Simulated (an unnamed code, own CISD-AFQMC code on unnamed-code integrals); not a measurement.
CHN, SMILES `C#N` (charge 0, multiplicity 1).

Cartesian coordinates (Å):
```xyz
3

C     -0.0265     0.0004     0.0000
N      1.1196    -0.0161     0.0000
H     -1.0931     0.0157     0.0000
```
Charge 0, multiplicity 1.

Frozen-core energies in cc-pVDZ from the unnamed code at a geometry from B3LYP-D3(BJ)/def2-TZVP; the HF reference has <S^2> = 0.00 and the T1 diagnostic is 0.013.

| level | energy (Ha) |
|---|---|
| HF | -92.88383 |
| MP2 | -93.16646 |
| CCSD | -93.17584 |

Problem. Estimate the energies of CCSD(T), CCSDT, CCSDT(Q), phaseless AFQMC, CISD trial (own CISD-AFQMC code on the unnamed code integrals; ±0.40 mHa) and CCSDTQ, and give each level's difference from CCSDTQ.

Solution. 
```
level                                                                             energy (Ha)  difference from CCSDTQ (mHa)
--------------------------------------------------------------------------------  -----------  ----------------------------
MP2                                                                                 -93.16646                         22.46
CCSD                                                                                -93.17584                         13.08
CCSD(T)                                                                             -93.18751                          1.41
CCSDT                                                                               -93.18772                          1.19
CCSDT(Q)                                                                            -93.18910                         -0.19
phaseless AFQMC, CISD trial (own CISD-AFQMC code on the unnamed code integrals; ±0.40 mHa)    -93.18856                          0.35
CCSDTQ                                                                              -93.18891                          0.00
```
